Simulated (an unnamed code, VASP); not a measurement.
## BP in two plane-wave programs

One calculation is typed for both programs; each brings its own data sets and cutoff. How far apart do they land?

Method: plane waves, with VASP 6.6.1 beside it; zone-centre phonons at PBEsol with D3(BJ), in the unnamed code.

**1. Set-up**

Symmetry: F-43m, No. 216, cubic system. Conventional cell: a = 4.490 Å, b = 4.490 Å, c = 4.490 Å, α = 90.00°, β = 90.00°, γ = 90.00°. P has 4 B at 1.94 Å nearest. Nearest to B lie 4 P at 1.94 Å. Farther neighbours are not listed.

Structure file:

```
P B
1.0
     0.00000    2.24495    2.24495
     2.24495    0.00000    2.24495
     2.24495    2.24495    0.00000
P B
1 1
Direct
  0.75000 0.75000 0.75000
  0.00000 0.00000 0.00000
```

**2. VASP: zone-centre phonons, PBEsol with D3(BJ)**

Second derivatives magnify differences that forces hide, and they need a tight electronic threshold.

Lines of VASP's logs that name or quote its potential files are left out.

File INCAR:

```
SYSTEM = BP
PREC = Accurate
ENCUT = 450
EDIFF = 1E-08
NELM = 100
ISMEAR = 0
SIGMA = 0.03
LREAL = .FALSE.
ALGO = Normal
GGA = PS
IVDW = 12
NBANDS = 10
LORBIT = 11
LWAVE = .FALSE.
LCHARG = .FALSE.
KPAR = 2
IBRION = 6
NFREE = 2
POTIM = 0.015
NSW = 1
ISIF = 2
```

File POSCAR:

```
BP
1.0
    0.0000000000      2.2449498082      2.2449498082
    2.2449498082      0.0000000000      2.2449498082
    2.2449498082      2.2449498082      0.0000000000
P B
1 1
Direct
    0.7500000000      0.7500000000      0.7500000000
    0.0000000000      0.0000000000      0.0000000000
```

File KPOINTS:

```
Automatic mesh
0
Gamma
8 8 8
0 0 0
```

The projector-augmented-wave data sets are P and B (PBE family, release 64).

Command:

```console
$ mpirun -np 2 vasp_std
```

Numbers of over 12 decimals in the logs are rounded to 6 here.

The program printed:

```text
[banner, memory and clock lines left out]
running    2 mpi-ranks, on    1 nodes
 distrk:  each k-point on    1 cores,    2 groups
 distr:  one band on    1 cores,    1 groups

 POSCAR found type information on POSCAR P B
 POSCAR found :  2 types and       2 ions
|                                                                             |
|               ----> ADVICE to this user running VASP <----                  |
|                                                                             |
|     You enforced a specific xc type in the INCAR file but a different       |
|     [... a line on the potential file left out ...]
|     I HOPE YOU KNOW WHAT YOU ARE DOING!                                     |
|                                                                             |

 LDA part: xc-table for (Slater+PW92), standard interpolation
 POSCAR, INCAR and KPOINTS ok, starting setup
 FFT: planning ... GRIDC
 FFT: planning ... GRID_SOFT
 FFT: planning ... GRID
 WAVECAR not read
 entering main loop
       N       E                     dE             d eps       ncg     rms          rms(c)
DAV:   1     0.566139084226E+01    0.56614E+01   -0.36003E+03   580   0.636E+02
DAV:   2    -0.139878046681E+02   -0.19649E+02   -0.18947E+02   822   0.105E+02
DAV:   3    -0.144418327348E+02   -0.45403E+00   -0.45329E+00   688   0.143E+01
DAV:   4    -0.144437295350E+02   -0.18968E-02   -0.18966E-02   726   0.108E+00
DAV:   5    -0.144437382898E+02   -0.87548E-05   -0.87547E-05   698   0.669E-02    0.736E+00
DAV:   6    -0.137842897648E+02    0.65945E+00   -0.14359E+00   642   0.558E+00    0.395E+00
DAV:   7    -0.136749972762E+02    0.10929E+00   -0.27871E-01   730   0.278E+00    0.124E+00
DAV:   8    -0.136652379555E+02    0.97593E-02   -0.28596E-02   682   0.988E-01    0.190E-01
DAV:   9    -0.136653630908E+02   -0.12514E-03   -0.66240E-04   660   0.191E-01    0.108E-01
DAV:  10    -0.136654225298E+02   -0.59439E-04   -0.12274E-04   690   0.700E-02    0.230E-02
DAV:  11    -0.136654259760E+02   -0.34462E-05   -0.45605E-06   738   0.140E-02    0.256E-02
DAV:  12    -0.136654263283E+02   -0.35230E-06   -0.17627E-06   686   0.657E-03    0.720E-03
DAV:  13    -0.136654263145E+02    0.13794E-07   -0.42342E-08   698   0.152E-03    0.451E-03
DAV:  14    -0.136654263261E+02   -0.11582E-07   -0.14972E-08   366   0.603E-04    0.152E-04
DAV:  15    -0.136654263227E+02    0.33467E-08   -0.62902E-10   322   0.237E-04
   1 F= -.14183174E+02 E0= -.14183174E+02  d E =-.238258E-12
[...]
2 F= -.14180899E+02 E0= -.14180899E+02  d E =-.408011E-12
[...]
3 F= -.14180899E+02 E0= -.14180899E+02  d E =-.410435E-12
[...]
4 F= -.14180899E+02 E0= -.14180899E+02  d E =-.406557E-12
 Finite differences progress:
  Degree of freedom:   2/  2
  Displacement:        1/  2
  Total:               3/  4
 bond charge predicted
       N       E                     dE             d eps       ncg     rms          rms(c)
DAV:   1    -0.136639719884E+02   -0.82045E-03   -0.52278E-01  1920   0.491E+00    0.263E-01
DAV:   2    -0.136634844098E+02    0.48758E-03   -0.58202E-03  2316   0.569E-01    0.110E-01
DAV:   3    -0.136631465889E+02    0.33782E-03   -0.89704E-04  2320   0.180E-01    0.185E-02
DAV:   4    -0.136631514587E+02   -0.48699E-05   -0.62006E-05  2214   0.603E-02    0.926E-03
DAV:   5    -0.136631515518E+02   -0.93039E-07   -0.14567E-06  2158   0.853E-03    0.174E-03
DAV:   6    -0.136631515514E+02    0.35664E-09   -0.67724E-08  2372   0.184E-03
   5 F= -.14180899E+02 E0= -.14180899E+02  d E =-.405248E-12
 Finite differences progress:
  Degree of freedom:   2/  2
  Displacement:        2/  2
  Total:               4/  4
```

Parts of OUTCAR (step 2):

```text
ion  position               nearest neighbor table
   1  0.750  0.750  0.750-   2 1.94   2 1.94   2 1.94   2 1.94
   2  0.000  0.000  0.000-   1 1.94   1 1.94   1 1.94   1 1.94

  LATTYP: Found a face centered cubic cell.
 ALAT       =     4.4898996164

 Subroutine GETGRP returns: Found 24 space group operations
 (whereof 24 operations were pure point group operations)

The static configuration has the point symmetry T_d .

 Found     29 irreducible k-points:

   k-points           NKPTS =     29   k-points in BZ     NKDIM =     29   number of bands    NBANDS=     10

   dimension x,y,z NGX =    24 NGY =   24 NGZ =   24
   dimension x,y,z NGXF=    48 NGYF=   48 NGZF=   48

   ENCUT  =  450.0 eV  33.07 Ry    5.75 a.u.   5.49  5.49  5.49*2*pi/ulx,y,z

   NELECT =       8.0000    total number of electrons

 k-points in reciprocal lattice and weights: Automatic mesh
   0.00000000  0.00000000  0.00000000       0.002
   0.12500000  0.00000000  0.00000000       0.016
   0.25000000  0.00000000  0.00000000       0.016
   0.37500000  0.00000000  0.00000000       0.016
   0.50000000  0.00000000  0.00000000       0.008
   0.12500000  0.12500000  0.00000000       0.012
   0.25000000  0.12500000  0.00000000       0.047
   0.37500000  0.12500000  0.00000000       0.047
   0.50000000  0.12500000  0.00000000       0.047
[...]
-0.37500000  0.50000000  0.12500000       0.023
  -0.25000000  0.50000000  0.25000000       0.012

 Edisp (eV)   -0.51775

 average (electrostatic) potential at core
       1 -80.8042       2 -24.4213

 E-fermi :   8.0343

 k-point     1 :       0.0000    0.0000    0.0000
  band No.  band energies     occupation
      1      -7.9984      2.00000
      2       7.6712      2.00000
      3       7.7899      2.00000
      4       7.9062      2.00000
      5      11.1164      0.00000
      6      11.1927      0.00000
      7      11.2720      0.00000
      8      15.6189      0.00000
      9      19.2528      0.00000
    ...

 k-point     2 :       0.1250    0.0000    0.0000
  band No.  band energies     occupation
      1      -7.7088      2.00000
      2       5.8380      2.00000
      3       7.3054      2.00000
      4       7.4402      2.00000
      5      11.7472      0.00000
      6      11.7674      0.00000
      7      11.8715      0.00000
      8      16.3439      0.00000
      9      19.0119      0.00000
    ...

 k-point     3 :       0.2500    0.0000    0.0000
  band No.  band energies     occupation
      1      -6.8571      2.00000
      2       2.7837      2.00000
      3       6.5922      2.00000
      4       6.7150      2.00000
      5      11.9008      0.00000
      6      12.5219      0.00000
      7      12.6582      0.00000
      8      17.5944      0.00000
      9      18.7127      0.00000
    ...

 Edisp (eV)   -0.51775

  Total      -0.00011     0.00433     0.00433     0.00000     0.13472     0.00000
  in kB      -0.00810     0.30652     0.30652     0.00000     9.53891     0.00000
  external pressure =        0.20 kB  Pullay stress =        0.00 kB

  energy-cutoff  :      450.00
  volume of cell :       22.63
      direct lattice vectors                 reciprocal lattice vectors
     0.000000000  2.244949808  2.244949808    -0.222722129  0.222722129  0.222722129
     2.244949808  0.000000000  2.244949808     0.222722129 -0.222722129  0.222722129
     2.244949808  2.244949808  0.000000000     0.222722129  0.222722129 -0.222722129

 POSITION                                       TOTAL-FORCE (eV/Angst)
 -----------------------------------------------------------------------------------
      3.36742      3.36742      3.36742        -0.303240      0.000000      0.000000
     -0.01500      0.00000      0.00000         0.303240      0.000000      0.000000
 -----------------------------------------------------------------------------------
    total drift:                                0.000027     -0.000000     -0.000000

  FREE ENERGIE OF THE ION-ELECTRON SYSTEM (eV)
  ---------------------------------------------------
  free  energy   TOTEN  =       -14.1808993390 eV

  energy  without entropy=      -14.1808993390  energy(sigma->0) =      -14.18089934

 Eigenvectors and eigenvalues of the dynamical matrix
 ----------------------------------------------------

   1 f  =   24.830180 THz   156.012625 2PiTHz  828.245666 cm-1   102.689329 meV
             X         Y         Z           dx          dy          dz
      3.367425  3.367425  3.367425     0.000000   -0.508671    0.000000
      0.000000  0.000000  0.000000    -0.000000    0.860961    0.000000

   2 f  =   24.830180 THz   156.012625 2PiTHz  828.245666 cm-1   102.689329 meV
             X         Y         Z           dx          dy          dz
      3.367425  3.367425  3.367425     0.000000    0.000000   -0.508671
      0.000000  0.000000  0.000000     0.000000   -0.000000    0.860961

   3 f  =   24.830180 THz   156.012625 2PiTHz  828.245666 cm-1   102.689329 meV
             X         Y         Z           dx          dy          dz
      3.367425  3.367425  3.367425    -0.508671    0.000000    0.000000
      0.000000  0.000000  0.000000     0.860961    0.000000    0.000000

   4 f/i=    0.000470 THz     0.002956 2PiTHz    0.015693 cm-1     0.001946 meV
             X         Y         Z           dx          dy          dz
      3.367425  3.367425  3.367425    -0.005177    0.058023    0.858988
      0.000000  0.000000  0.000000    -0.003059    0.034281    0.507505

   5 f/i=    0.000470 THz     0.002956 2PiTHz    0.015693 cm-1     0.001946 meV
             X         Y         Z           dx          dy          dz
      3.367425  3.367425  3.367425     0.845039   -0.164018    0.016172
      0.000000  0.000000  0.000000     0.499263   -0.096905    0.009555

   6 f/i=    0.000470 THz     0.002956 2PiTHz    0.015693 cm-1     0.001946 meV
             X         Y         Z           dx          dy          dz
      3.367425  3.367425  3.367425     0.164732    0.843200   -0.055964
      0.000000  0.000000  0.000000     0.097327    0.498177   -0.033065

 ELASTIC MODULI CONTR FROM IONIC RELAXATION (kBar)
 Direction    XX          YY          ZZ          XY          YZ          ZX
 --------------------------------------------------------------------------------
 XX          -0.0000      0.0000     -0.0000      0.0000      0.0000     -0.0000
 YY           0.0000     -0.0000     -0.0000      0.0000     -0.0000      0.0000
 ZZ          -0.0000     -0.0000     -0.0000      0.0000      0.0000     -0.0000
 XY           0.0000      0.0000      0.0000   -282.0730     -0.0000     -0.0000
 YZ           0.0000     -0.0000      0.0000     -0.0000   -282.0730      0.0000
 ZX          -0.0000      0.0000     -0.0000     -0.0000      0.0000   -282.0730
 --------------------------------------------------------------------------------

 total charge
# of ion       s       p       d       tot
------------------------------------------
    1        0.990   1.591   0.000   2.581
    2        0.671   1.307   0.000   1.978
--------------------------------------------------
tot          1.661   2.898   0.000   4.559

[... 3 further parts left out ...]
```

The last energy, forces, stress and levels in OUTCAR belong to the last displaced cell, not to the cell of POSCAR.

**3. The unnamed code: zone-centre phonons, PBEsol with D3(BJ)**

The unnamed code runs on its default PAW (the set named soft_2) files.

The same cell, functional, mesh and smearing now go to the unnamed code, which takes its cutoff from its data sets.

File input.yaml:

```yaml
crystal:
  lattice:
    - [0.0, 2.2449498082, 2.2449498082]
    - [2.2449498082, 0.0, 2.2449498082]
    - [2.2449498082, 2.2449498082, 0.0]
  atoms:
    - { symbol: P, position: [0.75, 0.75, 0.75] }
    - { symbol: B, position: [0.0, 0.0, 0.0] }
hamiltonian:
  xc: pbesol
  pseudopotentials: { kind: paw }
  dispersion: d3bj
kpoints:
  mp_grid: { grid: [8, 8, 8] }
scf:
  occupations: { method: gaussian, width: 0.03 }
phonons:
  method: dfpt
  qpoints: [[0, 0, 0]]
```

Command:

```console
$ dft run input.yaml --threads 4 --pin off --max-ram 9216MiB --backend cpu --events-out ev --progress --plain --runs-dir out
```

The program printed:

```text
zone centre: on kpoints.mp_grid the ground state, and the responses unless they are solved on pairs of k-points, stand on 59 of the mesh's 512 k-points, reduced under 8 symmetry operations, with k and −k counted as one. Each operation leaves every solved displacement unchanged or reverses it
Engine: dft, aarch64-unknown-linux-gnu
Pseudopotentials: kind: paw
Pseudopotential: P, paw, valence charge 5, recommended cutoff 420 eV (normal), P.paw
Pseudopotential: B, paw, valence charge 3, recommended cutoff 420 eV (normal), B.paw
Functional definition: PBEsol
  exchange = pbesol_x
  correlation = pbesol_c
Crystal: 2 atoms, lattice volume = 22.628 Å³
Basis set: ecut = 420 eV, 459 PW (Γ), exchange–correlation on 48×48×48 points (8 copies of the dense FFT grid, shifted against one another)
Bands: 8, of which v1, the nominal top of the filled ones, is band 4 counted from 1 (3 counted from 0)
Symmetry: 24 space group operations
k-points: 59 of 512 (irreducible under 8 space group operations, time reversal used)
Non-local potential: P, projectors of the file, l = 0: 2, l = 1: 2, l = 2: 2
Non-local potential: B, projectors of the file, l = 0: 2, l = 1: 2, l = 2: 1
PAW form: soft (Blöchl's): semilocal exchange-correlation on the pseudo side does not see the compensation charge
PAW frozen core: P, regenerated for the run's functional, and the local potential with it (the file was generated under x = pbe(κ = 0.804, μ = 0.219515), c = pbe(β = 0.066725))
PAW frozen core: B, regenerated for the run's functional, and the local potential with it (the file was generated under x = pbe(κ = 0.804, μ = 0.219515), c = pbe(β = 0.066725))
PAW one-centre angular grid: P, 110 points (default); XC on 64 Gauss nodes
PAW one-centre angular grid: B, 110 points (default); XC on 64 Gauss nodes
Initial density: superposition of atomic densities (neutral atoms: chi_scale 0, normalization atom), corrected by the library's trained network
Initial wavefunctions: pseudopotential atomic-orbital guess
Functional: x = pbesol(κ = 0.804, μ = 0.123457), c = pbesol(β = 0.046)
SCF iter   1: F=—  HF=-894.101331 eV  |F-HF|=—  |Δ(HF+E_count)|=         —  Δρ=4.64e-3  dr2=5.82e-3  ethr=1.77e-3  ⟨swp⟩=6.2  Hψ=4397  notcnv=0
preconditioner: auto → none  [insulator: Δε(μ)=1.095 eV  Ē_g=12.989 eV  σ=0.030 eV  W_gap=1.00  n_scr=0 (ndim 8)  ℏωp=22.1 eV  f_vac=0.000  D(μ)=0.00/eV (n_scr^D=0)  ε∞_Penn≈3.9]
SCF iter   2: F=—  HF=-894.099978 eV  |F-HF|=—  |Δ(HF+E_count)|=   1.35e-3  Δρ=1.66e-3  dr2=6.50e-4  ethr=7.27e-5  ⟨swp⟩=2.4  Hψ=1268  notcnv=0
SCF iter   3: F=—  HF=-894.099831 eV  |F-HF|=—  |Δ(HF+E_count)|=   1.47e-4  Δρ=5.47e-4  dr2=5.75e-5  ethr=8.13e-6  ⟨swp⟩=2.5  Hψ=710  notcnv=0
SCF iter   4: F=—  HF=-894.099832 eV  |F-HF|=—  |Δ(HF+E_count)|=   5.53e-7  Δρ=1.27e-4  dr2=1.86e-6  ethr=7.19e-7  ⟨swp⟩=2.0  Hψ=708  notcnv=0
SCF iter   5: F=—  HF=-894.099834 eV  |F-HF|=—  |Δ(HF+E_count)|=   2.24e-6  Δρ=2.95e-5  dr2=2.47e-7  ethr=2.32e-8  ⟨swp⟩=2.5  Hψ=694  notcnv=0
SCF iter   6: F=—  HF=-894.099833 eV  |F-HF|=—  |Δ(HF+E_count)|=   8.22e-7  Δρ=9.25e-6  dr2=2.28e-8  ethr=3.08e-9  ⟨swp⟩=2.0  Hψ=650  notcnv=0
SCF iter   7: F=—  HF=-894.099833 eV  |F-HF|=—  |Δ(HF+E_count)|=   7.08e-9  Δρ=3.59e-7  dr2=3.35e-11  ethr=2.85e-10  ⟨swp⟩=2.5  Hψ=698  notcnv=0
SCF iter   8: F=-894.099833 eV  HF=-894.099833 eV  |F-HF|=4.55e-13  |Δ(HF+E_count)|=    0.00e0  Δρ=3.78e-8  dr2=2.33e-13  ethr=1.00e-12  ⟨swp⟩=6.6  Hψ=2584  notcnv=0
SCF 1 converged in 8 iterations: F = -894.099833 eV  dr2 = 2.33e-13
  greatest PAW one-centre occupation: 0.773 electrons in one spin orbital (limit 2), on the P atom at site 0 (counted from 0), in its partial waves of l = 0
DFPT response loops at Γ: preconditioner auto → none (the input reference at scf.mixing.eps_inf says where Resta's filter doesn't serve); β = 0.50; Broyden in place of MSR1
SCF converged after 8 iterations
Free energy (F): -894.099833 eV
Harris-Foulkes:  -894.099833 eV  (|F-HF|=4.55e-13)
Internal energy: -894.099833 eV  (E = F + TS)
E sigma→0 (E₀):  -894.099833 eV
Fermi energy:    10.230051 eV
--- Per-component energies (eV) ---
  E_band       = 24.218874
  E_kinetic    = 123.023687
  E_local      = -65.452269  (includes V_loc(G=0)·N_el)
  E_nonlocal   = 45.430674
  E_hartree    = 16.351141
  E_xc         = -94.739104
  E_vxc        = -101.061617  (∫ρ·V_xc dr)
  E_paw        = -629.706897  (= ΣΔE_a)
  E_vpaw       = -10.423885  (= ΣTr[D̂ρ^β])
  E_aug_tail   = 0.000000  (compensation charges beyond the density's cutoff)
  E_ewald      = -288.549994
  E_disp       = -0.517879  (pairwise vdW)
  E_core_change = 0.060807  (= ΣΔE_core)
  E_smearing   = -0.000000  (= −TS)
  E_closure    = -0.000000  (closes the sum)
  Σ components = -894.099833   (vs F -894.099833, Δ=0.00e0)
--- Band table (eV; the first three rows and the last of 59) ---
  k-point 0: bands = ["-6.1086", "9.6654", "9.6654", "9.6654", "13.0772", "13.0772", "13.0772", "17.4939"]
  k-point 1: bands = ["-5.8194", "7.7666", "9.2230", "9.2230", "13.6473", "13.6865", "13.6865", "18.2215"]
  k-point 2: bands = ["-4.9693", "4.6979", "8.5171", "8.5171", "13.7656", "14.4500", "14.4500", "19.4715"]
  k-point 58: bands = ["-0.7552", "1.4857", "3.7454", "3.9480", "14.8852", "16.3708", "17.0426", "17.2565"]
--- Phonons (Γ-DFPT): 2 representative perturbations + reference, on 59 of 512 k-points (Σ response iterations 6) ---
  k mesh reduced under 8 symmetry operations, with k and −k counted as one. Each operation leaves every solved displacement unchanged or reverses it
  ASR residual: 1.149e-5 → 0.000e0 eV/Å²; symmetrization residual: 2.735e-7 eV/Å²
  pairwise dispersion correction: d3bj (s6 = 1.0, s8 = 2.9491, a1 = 0.4466, a2_bohr = 6.1742), with the weights of each atom's references fixed at the reference crystal's, and the forces and stress that the weights' published response gives there kept as a pressure on the atom's counted neighbours (hamiltonian.dispersion)
  ASR residual per site (eV/Å²): 1.15e-5 2.19e-6
  Γ frequencies (cm⁻¹): 0.00 0.00 0.00 827.98 827.98 827.98
  non-analytic LO–TO correction: not included (Born effective charges unavailable; polar crystals: no LO–TO splitting at Γ)
--- Phonons (arbitrary-q DFPT): 1 explicit q-point ---
  q = [0, 0, 0] (of the zone-centre solve; hermiticity 2.71e-8, symmetrization 2.82e-15): -0.00 -0.00 0.00 827.98 827.98 827.98
  sum rule: each row above includes the acoustic sum rule's correction from the zone centre's row sums; it moved no ω² by more than (0.32 cm⁻¹)²
```

The job ended after 1.3 s (4 threads of Arm Neoverse V2, shared host; peak memory 0.32 GiB; 4.1 s of CPU time).

**4. Comparison**

Known differences besides the PAW data sets themselves: the cutoff is 420 eV in the unnamed code and 450 eV in VASP; the unnamed code makes its cores anew for this functional, VASP keeps those of its PBE data sets; VASP leaves aspherical gradient terms in its spheres out (LASPH is not set), the unnamed code keeps them; the unnamed code takes the dispersion share of the force constants at frozen C6 weights, VASP differentiates the full forces; VASP uses finite displacements, the unnamed code perturbation theory. Total energies have different zeros and are not compared.

Compared:

```tsv
quantity	unnamed code	VASP	difference
mode 4 to 6 (cm⁻¹)	828.0	828.2	-0.03 %
```

**5. Outcome**

```
difference in mode 4 to 6 (zone-centre phonons, PBEsol with D3(BJ)) : -0.032 %
```

What this shows: The difference in mode 4 to 6 is -0.032 % (zone-centre phonons, PBEsol with D3(BJ)), within the 3 % picked in this series as the mark of a large difference. Differences of this kind measure data sets and numerical settings, not the functional's error against experiment.

[Lines on the potential files, build, host, timing and source positions are cut from VASP's logs without a mark.]

[Logs are printed without paths, hosts, clocks, repeated set-up lines and the standing remarks that a program may print on its own settings, such as how far it seeks lower states.]

[Hosts, paths, dates, database ids (printed as entryN), source tags and the programs' standing remarks are cut or masked in the printed files.]
